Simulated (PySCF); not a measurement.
PySCF job for C3H3, SMILES CC#[C] (connectivity only; charge and spin as stated), charge +1, multiplicity 1, ωB97X-D3(BJ)/def2-TZVP. 

```python
import numpy as np
from pyscf import gto, scf, dft
from pyscf.geomopt import geometric_solver

mol = gto.M(
    atom='''
    C     0.13223425    1.46448218   -0.00000000
    C    -0.23618811    0.32204155    0.00000001
    C     0.04790746   -1.07286185   -0.00000000
    H    -0.38559777   -1.45505611   -0.93864524
    H     1.10747389   -1.37185905   -0.00000003
    H    -0.38559771   -1.45505611    0.93864527
    ''',
    basis='def2-TZVP',
    charge=1,
    spin=0,
    max_memory=1600,
    verbose=3,
)
mf = dft.RKS(mol, xc='wb97x-d3bj').density_fit(auxbasis='def2-universal-jkfit')
mf.grids.level = 3
mf.conv_tol = 1e-9
mf.max_cycle = 100
mf.kernel()
conv, mol_eq = geometric_solver.kernel(mf, convergence_set='GAU_TIGHT', maxsteps=100)
print(mol_eq.tostring(format='xyz'))
mf.reset(mol_eq)
mf.kernel()
```

Program output:

```
converged SCF energy = -115.579486077053
[banner and settings of the optimiser left out]
Geometry optimization cycle 1
Cartesian coordinates (Angstrom)
 Atom        New coordinates             dX        dY        dZ
   C   0.132234   1.464482   0.000000    0.000000  0.000000  0.000000
   C  -0.236188   0.322042   0.000000    0.000000  0.000000  0.000000
   C   0.047907  -1.072862   0.000000    0.000000  0.000000  0.000000
   H  -0.385598  -1.455056  -0.938645    0.000000  0.000000  0.000000
   H   1.107474  -1.371859  -0.000000    0.000000  0.000000  0.000000
   H  -0.385598  -1.455056   0.938645    0.000000  0.000000  0.000000

WARN: Mole.unit (angstrom) is changed to Bohr

converged SCF energy = -115.57948607705
--------------- DFRKS_Scanner gradients ---------------
         x                y                z
0 C    -0.0538960067    -0.1783514842     0.0000000023
1 C     0.0395013220     0.1879934576    -0.0000000036
2 C     0.0284400556    -0.0174324927    -0.0000000009
3 H    -0.0032841502     0.0056044645     0.0004546207
4 H    -0.0074758593    -0.0034161359    -0.0000000004
5 H    -0.0032841509     0.0056044637    -0.0004546203
----------------------------------------------
cycle 1: E = -115.579486077  dE = -115.579  norm(grad) = 0.269965
Step    0 : Gradient = 1.102e-01/1.921e-01 (rms/max) Energy = -115.5794860771
Hessian Eigenvalues: 2.30000e-02 5.00000e-02 5.00000e-02 ... 3.35778e-01 4.19317e-01 1.04634e+00

Geometry optimization cycle 2
Cartesian coordinates (Angstrom)
 Atom        New coordinates             dX        dY        dZ
   C   0.171081   1.539592   0.000000    0.038847  0.075110  0.000000
   C  -0.227906   0.308018   0.000000    0.008282 -0.014023  0.000000
   C   0.008024  -1.080065   0.000000   -0.039884 -0.007203  0.000000
   H  -0.381953  -1.508545  -0.939684    0.003645 -0.053489 -0.001038
   H   1.092863  -1.318908  -0.000000   -0.014611  0.052951  0.000000
   H  -0.381953  -1.508545   0.939684    0.003645 -0.053489  0.001038
[...]
4 H    -0.0000024306     0.0000086339     0.0000002053
5 H     0.0000023997     0.0000014710    -0.0000064303
----------------------------------------------
cycle 39: E = -115.708898786  dE = -2.017e-08  norm(grad) = 4.39336e-05
Step   38 : Displace = 2.434e-04/3.120e-04 (rms/max) Trust = 3.000e-01 (=) Grad = 1.794e-05/3.096e-05 (rms/max) E (change) = -115.7088987864 (-2.017e-08) Quality = 0.684
Hessian Eigenvalues: 1.03028e-02 1.75342e-02 4.87065e-02 ... 4.46382e-01 5.75196e-01 6.21566e-01

Geometry optimization cycle 40
Cartesian coordinates (Angstrom)
 Atom        New coordinates             dX        dY        dZ
   C  -0.027176   0.585663  -0.769448   -0.000909 -0.000205  0.000059
   C   0.552888  -0.050476   0.265079   -0.000432  0.000113 -0.000077
   C  -0.275062  -1.094214  -0.079638    0.000208 -0.000555  0.000167
   H  -0.981893  -1.033605  -0.925917   -0.000068 -0.001408  0.000419
   H   1.290260   0.054340   1.050803   -0.000493  0.000527 -0.000073
   H  -0.280371  -2.042228   0.464001    0.001315 -0.000349  0.000547
converged SCF energy = -115.70889878724
--------------- DFRKS_Scanner gradients ---------------
         x                y                z
0 C     0.0000313536    -0.0000203117     0.0000323937
1 C     0.0000126017     0.0000121788    -0.0000224647
2 C    -0.0000500165     0.0000044525    -0.0000275832
3 H     0.0000034591    -0.0000005003     0.0000074289
4 H    -0.0000081528     0.0000082618     0.0000039201
5 H     0.0000122191     0.0000037453     0.0000018467
----------------------------------------------
cycle 40: E = -115.708898787  dE = -8.36309e-10  norm(grad) = 8.32064e-05
Step   39 : Displace = 2.443e-04/3.066e-04 (rms/max) Trust = 3.000e-01 (=) Grad = 3.397e-05/5.729e-05 (rms/max) E (change) = -115.7088987872 (-8.363e-10) Quality = 0.032
Hessian Eigenvalues: 4.26816e-03 1.69867e-02 4.83245e-02 ... 4.44871e-01 5.85262e-01 6.24024e-01

Geometry optimization cycle 41
Cartesian coordinates (Angstrom)
 Atom        New coordinates             dX        dY        dZ
   C  -0.028179   0.585381  -0.769391   -0.001003 -0.000282  0.000056
   C   0.552532  -0.050388   0.264993   -0.000356  0.000088 -0.000086
   C  -0.274807  -1.094751  -0.079393    0.000255 -0.000537  0.000245
   H  -0.981899  -1.034825  -0.925465   -0.000006 -0.001220  0.000451
   H   1.289966   0.054870   1.050603   -0.000294  0.000531 -0.000200
   H  -0.279320  -2.042600   0.464539    0.001052 -0.000372  0.000538
converged SCF energy = -115.708898789634
--------------- DFRKS_Scanner gradients ---------------
         x                y                z
0 C     0.0000274861    -0.0000118513     0.0000276713
1 C     0.0000168353     0.0000191942    -0.0000219251
2 C    -0.0000503386    -0.0000073040    -0.0000376010
3 H     0.0000062437    -0.0000012424     0.0000138727
4 H    -0.0000090927     0.0000022220     0.0000067818
5 H     0.0000102341     0.0000067760     0.0000066815
----------------------------------------------
cycle 41: E = -115.70889879  dE = -2.39405e-09  norm(grad) = 8.57743e-05
Step   40 : Displace = 1.236e-04/1.697e-04 (rms/max) Trust = 1.222e-04 (-) Grad = 3.502e-05/6.325e-05 (rms/max) E (change) = -115.7088987896 (-2.394e-09) Quality = 0.074
Poor-quality step dominated by net translation/rotation detected; will project out net forces and torques past this point.
Hessian Eigenvalues: 1.31618e-03 1.66386e-02 4.46357e-02 ... 4.40628e-01 5.46458e-01 6.30605e-01

Geometry optimization cycle 42
Cartesian coordinates (Angstrom)
 Atom        New coordinates             dX        dY        dZ
   C  -0.028328   0.585290  -0.769416   -0.000149 -0.000090 -0.000025
   C   0.552524  -0.050395   0.264984   -0.000008 -0.000007 -0.000009
   C  -0.274757  -1.094802  -0.079315    0.000051 -0.000051  0.000078
   H  -0.981882  -1.034830  -0.925383    0.000017 -0.000006  0.000082
   H   1.290015   0.054927   1.050533    0.000049  0.000056 -0.000069
   H  -0.279310  -2.042671   0.464578    0.000010 -0.000071  0.000039
converged SCF energy = -115.708898799251
--------------- DFRKS_Scanner gradients ---------------
         x                y                z
0 C     0.0000142213     0.0000004589     0.0000064311
1 C     0.0000186850     0.0000087821    -0.0000099514
2 C    -0.0000334310    -0.0000071849    -0.0000246725
3 H     0.0000036395     0.0000026830     0.0000094499
4 H    -0.0000084180    -0.0000025643     0.0000079585
5 H     0.0000066470     0.0000055896     0.0000062486
----------------------------------------------
cycle 42: E = -115.708898799  dE = -9.61678e-09  norm(grad) = 5.39637e-05
Step   41 : Displace = 6.477e-05/9.210e-05 (rms/max) Trust = 6.108e-05 (-) Grad = 1.977e-05/3.494e-05 (rms/max) E (change) = -115.7088987993 (-9.617e-09) Quality = 0.779
Hessian Eigenvalues: 2.19966e-03 1.66442e-02 4.83288e-02 ... 4.39057e-01 5.81496e-01 6.25214e-01

Geometry optimization cycle 43
Cartesian coordinates (Angstrom)
 Atom        New coordinates             dX        dY        dZ
   C  -0.028311   0.585243  -0.769459    0.000017 -0.000047 -0.000043
   C   0.552558  -0.050427   0.264990    0.000034 -0.000032  0.000006
   C  -0.274756  -1.094779  -0.079251    0.000001  0.000023  0.000064
   H  -0.981866  -1.034640  -0.925357    0.000015  0.000190  0.000026
   H   1.290121   0.054925   1.050469    0.000106 -0.000001 -0.000064
   H  -0.279465  -2.042707   0.464534   -0.000155 -0.000036 -0.000044
converged SCF energy = -115.70889880607
--------------- DFRKS_Scanner gradients ---------------
         x                y                z
0 C     0.0000053467     0.0000133343    -0.0000140598
1 C     0.0000125805    -0.0000101336    -0.0000003821
2 C    -0.0000156799    -0.0000026908    -0.0000043970
3 H     0.0000013887     0.0000073298     0.0000027702
4 H    -0.0000064388    -0.0000045570     0.0000079673
5 H     0.0000041494     0.0000044699     0.0000035507
----------------------------------------------
cycle 43: E = -115.708898806  dE = -6.81892e-09  norm(grad) = 3.42993e-05
Step   42 : Displace = 8.999e-05/1.230e-04 (rms/max) Trust = 8.638e-05 (+) Grad = 1.211e-05/1.844e-05 (rms/max) E (change) = -115.7088988061 (-6.819e-09) Quality = 0.935
Hessian Eigenvalues: 7.11255e-03 1.66135e-02 4.59913e-02 ... 4.58494e-01 5.99254e-01 6.85095e-01

Geometry optimization cycle 44
Cartesian coordinates (Angstrom)
 Atom        New coordinates             dX        dY        dZ
   C  -0.028409   0.585148  -0.769452   -0.000098 -0.000095  0.000007
   C   0.552547  -0.050440   0.264996   -0.000012 -0.000013  0.000006
   C  -0.274764  -1.094805  -0.079156   -0.000009 -0.000027  0.000094
   H  -0.981902  -1.034661  -0.925256   -0.000035 -0.000020  0.000100
   H   1.290288   0.055014   1.050294    0.000167  0.000089 -0.000176
   H  -0.279507  -2.042765   0.464569   -0.000042 -0.000059  0.000034
converged SCF energy = -115.708898809455
--------------- DFRKS_Scanner gradients ---------------
         x                y                z
0 C     0.0000105014     0.0000070926    -0.0000045732
1 C    -0.0000007003    -0.0000078521    -0.0000014174
2 C    -0.0000117879     0.0000007434     0.0000005254
3 H     0.0000026155     0.0000040024    -0.0000002282
4 H     0.0000006267    -0.0000012484     0.0000019418
5 H     0.0000000790     0.0000050200    -0.0000008165
----------------------------------------------
cycle 44: E = -115.708898809  dE = -3.38555e-09  norm(grad) = 2.09749e-05
Step   43 : Displace = 8.141e-05/1.195e-04 (rms/max) Trust = 1.222e-04 (+) Grad = 4.568e-06/5.947e-06 (rms/max) E (change) = -115.7088988095 (-3.386e-09) Quality = 1.099
Hessian Eigenvalues: 7.38416e-03 1.58769e-02 4.79596e-02 ... 4.52888e-01 6.09934e-01 6.39707e-01

Geometry optimization cycle 45
Cartesian coordinates (Angstrom)
 Atom        New coordinates             dX        dY        dZ
   C  -0.028395   0.585113  -0.769455    0.000014 -0.000035 -0.000002
   C   0.552585  -0.050435   0.265006    0.000039  0.000005  0.000010
   C  -0.274760  -1.094769  -0.079162    0.000004  0.000037 -0.000006
   H  -0.981921  -1.034577  -0.925252   -0.000019  0.000084  0.000004
   H   1.290354   0.055000   1.050276    0.000066 -0.000014 -0.000017
   H  -0.279592  -2.042753   0.464531   -0.000086  0.000013 -0.000037
converged SCF energy = -115.708898808718
--------------- DFRKS_Scanner gradients ---------------
         x                y                z
0 C     0.0000102169     0.0000044254    -0.0000046646
1 C     0.0000029762    -0.0000009310     0.0000044889
2 C    -0.0000060861     0.0000036819    -0.0000029543
3 H    -0.0000014786     0.0000021485    -0.0000023160
4 H    -0.0000005086    -0.0000019809    -0.0000000107
5 H    -0.0000037889     0.0000004420     0.0000008645
----------------------------------------------
cycle 45: E = -115.708898809  dE = 7.37614e-10  norm(grad) = 1.63271e-05
Step   44 : Displace = 3.924e-05/6.327e-05 (rms/max) Trust = 1.728e-04 (+) Grad = 3.593e-06/4.919e-06 (rms/max) E (change) = -115.7088988087 (+7.376e-10) Quality = -1.666
Not rejecting step - energy change meets convergence criteria
Hessian Eigenvalues: 1.00430e-02 1.64620e-02 4.75610e-02 ... 4.68152e-01 5.86224e-01 6.45830e-01

Geometry optimization cycle 46
Cartesian coordinates (Angstrom)
 Atom        New coordinates             dX        dY        dZ
   C  -0.028442   0.585069  -0.769460   -0.000047 -0.000044 -0.000006
   C   0.552557  -0.050438   0.265009   -0.000028 -0.000003  0.000003
   C  -0.274758  -1.094800  -0.079130    0.000002 -0.000031  0.000032
   H  -0.981939  -1.034639  -0.925205   -0.000018 -0.000061  0.000048
   H   1.290351   0.055066   1.050246   -0.000003  0.000066 -0.000030
   H  -0.279524  -2.042794   0.464546    0.000069 -0.000041  0.000015
converged SCF energy = -115.708898809205
--------------- DFRKS_Scanner gradients ---------------
         x                y                z
0 C     0.0000151272    -0.0000005791     0.0000021311
1 C    -0.0000027610    -0.0000030559     0.0000002411
2 C    -0.0000092964     0.0000060292    -0.0000035897
3 H     0.0000004211     0.0000015656    -0.0000003409
4 H    -0.0000000273     0.0000010801    -0.0000009373
5 H    -0.0000021101     0.0000027364    -0.0000020718
----------------------------------------------
cycle 46: E = -115.708898809  dE = -4.86764e-10  norm(grad) = 2.01845e-05
Step   45 : Displace = 2.078e-05/2.547e-05 (rms/max) Trust = 1.962e-05 (-) Grad = 2.707e-06/5.170e-06 (rms/max) E (change) = -115.7088988092 (-4.868e-10) Quality = 2.068
Hessian Eigenvalues: 1.00430e-02 1.64620e-02 4.75610e-02 ... 4.68152e-01 5.86224e-01 6.45830e-01
Converged! =D

6
XYZ from PySCF
C          -0.02844167        0.58506894       -0.76946014
C           0.55255738       -0.05043825        0.26500895
C          -0.27475819       -1.09479954       -0.07912995
H          -0.98193907       -1.03463855       -0.92520455
H           1.29035121        0.05506627        1.05024638
H          -0.27952355       -2.04279368        0.46454587
converged SCF energy = -115.708898809264
```

Self-consistency was reached.

Cost: very roughly 4 core-minutes.
